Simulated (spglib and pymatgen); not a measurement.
This cell was written in a non-standard basis with a shifted origin.

```yaml
crystal:
  lattice:
    - [5.17514, 3.87086, 5.36448]
    - [1.11325, -3.00587, -7.76330]
    - [6.12004, 5.64269, -1.11735]
  atoms:
    - { symbol: Cd, position: [0.60427, 0.42879, 0.47126] }
    - { symbol: Cd, position: [0.10427, 0.08555, 0.12802] }
    - { symbol: Cd, position: [0.63399, 0.61527, 0.12802] }
    - { symbol: Cd, position: [0.13399, 0.42879, 0.94154] }
    - { symbol: Cd, position: [0.66371, 0.95851, 0.94154] }
    - { symbol: Cd, position: [0.16371, 0.61527, 0.59830] }
    - { symbol: Nd, position: [0.63399, 0.10536, 0.61812] }
    - { symbol: Nd, position: [0.13399, 0.93870, 0.45145] }
```

### Question
Determine the space group and list the independent atoms.

### Answer
Hexagonal, point group 6/mmm, Pearson symbol hP8; the primitive cell holds 8 atoms. Sites, in one of the equivalent choices of origin:

Space group P6₃/mmc (No. 194); a = 6.7858 Å, b = 6.7858 Å, c = 4.9494 Å, α = 90.00°, β = 90.00°, γ = 120.00°

```json
[
 {"atom": "Nd", "site": "2d", "symmetry": "-6m2", "x": "0.6667", "y": "0.3333", "z": "0.2500"},
 {"atom": "Cd", "site": "6h", "symmetry": "mm2", "x": "0.1568", "y": "0.3135", "z": "0.2500"}
]
```

Coordinates from mp-1186303 of the Materials Project (computed, not measured). Analysis: spglib and pymatgen, 0.01 Å.
